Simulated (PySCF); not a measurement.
CH5AlAsF, SMILES [CH3][Al]([F])[AsH2].

Geometry: B3LYP-D3(BJ)/def2-SVP. The structure was generated by enumeration; whether it is a known compound was not checked.

Calculation: PBE/def2-TZVP in PySCF.

Computed frontier levels, gap, dipole moment and polarisability:
```json
{
 "highest_occupied_level": "-6.17 eV",
 "lowest_empty_level": "-1.62 eV",
 "orbital_gap": "4.55 eV",
 "dipole_moment": "1.75 D",
 "quadrupole, principal values (traceless, Buckingham form, about the centre of nuclear charge)": "-7.95, 1.96, 5.99 D·Å",
 "mean_static_polarisability": "73.2 bohr³ (10.84 Å³)",
 "polarisability_principal_values": "59.8, 65.2, 94.5 bohr³"
}
```
